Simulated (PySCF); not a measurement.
Gas-phase reaction: 2 SiCl3F + Cl2 → 2 SiCl4 + F2

Computed with PySCF (xtb for GFN2) and rigid-rotor harmonic-oscillator thermochemistry at 1 bar. † marks an energy on the PBE0/def2-TZVP geometry and frequencies; other levels use their own. MP2 and CCSD(T) freeze the core. 6-31G* has spherical d functions here. All species are closed-shell singlets. MP2 isn't extrapolated to the basis-set limit; its ΔH°(298 K) is 422.2 kJ in def2-SVP and 471.4 kJ in def2-TZVPP. CCSD(T) isn't extrapolated to the basis-set limit; its ΔH°(298 K) is 407.9 kJ in def2-SVP and 460.8 kJ in def2-TZVPP. The harmonic model lacks anharmonicity and excited electronic states, which grow with temperature; levels with a mode under 35 cm⁻¹ are left out.

ΔH° and ΔS° at 298 K: CCSD(T)/def2-SVP† 408 kJ, -20 J/K; GFN2-xTB 411 kJ, -18 J/K; HF/6-31G* 491 kJ, -21 J/K; MP2/def2-TZVPP† 471 kJ, -20 J/K.

Problem. With the heat capacities included, give log10 K (1 bar) at 500, 600, 1000, 1200, 1600 K from CCSD(T)/def2-SVP†, GFN2-xTB, HF/6-31G*, MP2/def2-TZVPP†.

Solution. 
```tsv
T (K)	CCSD(T)/def2-SVP†	GFN2-xTB	HF/6-31G*	MP2/def2-TZVPP†
500	-43.6	-43.9	-52.4	-50.3
600	-36.5	-36.7	-43.9	-42.1
1000	-22.3	-22.3	-26.7	-25.6
1200	-18.7	-18.7	-22.4	-21.5
1600	-14.3	-14.2	-17.1	-16.3
```
